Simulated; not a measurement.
Starting geometry of a relaxation: Zn(Et)(OH), multiplicity 3.

```xyz
10

Zn     1.0069     0.7156     0.9256
C      0.3305    -0.6403    -0.4817
C     -0.9995    -0.2866    -1.0713
H      0.2413    -1.5690     0.1047
H      1.0729    -0.8141    -1.2540
H     -0.9553     0.6174    -1.6574
H     -1.8051    -0.1708    -0.3188
H     -1.3068    -1.0867    -1.7322
O      0.9164     1.3266     2.5072
H      1.4986     1.9080     2.9778
```
Charge 0, spin multiplicity 3.

Calculation: PBE0/def2-TZVP, unrestricted as run.

After 47 energy evaluations the energy has fallen by 47.5 kcal/mol and it ends as a complex of C2H5 + HOZn (closest contact H7···O9 2.4 Å). Against the intended bonding: No longer counted as bonds: Zn1–C2 (2.07 → 2.93 Å). The end point (C1): very flat minimum (lowest mode 20 cm⁻¹; its symmetry is not resolved).

Final geometry:
```xyz
10

Zn     1.9059     1.0278     0.9759
C      0.4359    -0.8470    -0.7380
C     -0.9151    -0.2549    -0.8005
H      0.6975    -1.5015     0.0871
H      1.1050    -0.8315    -1.5904
H     -1.0199     0.4438    -1.6322
H     -1.1478     0.2663     0.1351
H     -1.6841    -1.0316    -0.9256
O      0.2882     1.0920     1.8490
H      0.3342     1.6369     2.6395
```

At this level the state lies 63.8 kcal/mol above the end found at multiplicity 1. At the end point <S²> = 2.01. Which piece holds the spin is not read from the run. Distances between the pieces and their soft modes are only loosely converged. Bonds are judged by distance (1.2 times the sum of covalent radii, 1.32 for bridging hydrogen, 1.5 where pieces are held stiffly; atoms across a flat four-ring of two O, N, S or halogen bridges, and doubly bridged s-block atoms, are not joined).
